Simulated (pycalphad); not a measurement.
CALPHAD calculation (pycalphad, COST 507 light-alloy database (1999)), 1 atm. The data set is of 1999 and partly superseded. Diffusion is slow at the low end, where real alloys seldom reach equilibrium.

Al-0.6818Cu-2.634Li (wt.%): equilibrium cooling sequence

```tsv
T (K)	phases above	phases below
924.8	liquid	fcc + liquid
876.3	fcc + liquid	fcc
772.9	fcc	ALCULI_T2 + fcc
712.2	ALCULI_T2 + fcc	ALCULI_T2 + ALLI + fcc
```

Changes were sought between steps of 20 K, so a narrower field can be missed.

Database names, with the compositions (at.%) that they take in these runs: ALCULI_T2: Al 57 Li 32 Cu 11; ALLI: Al 53 Li 46.
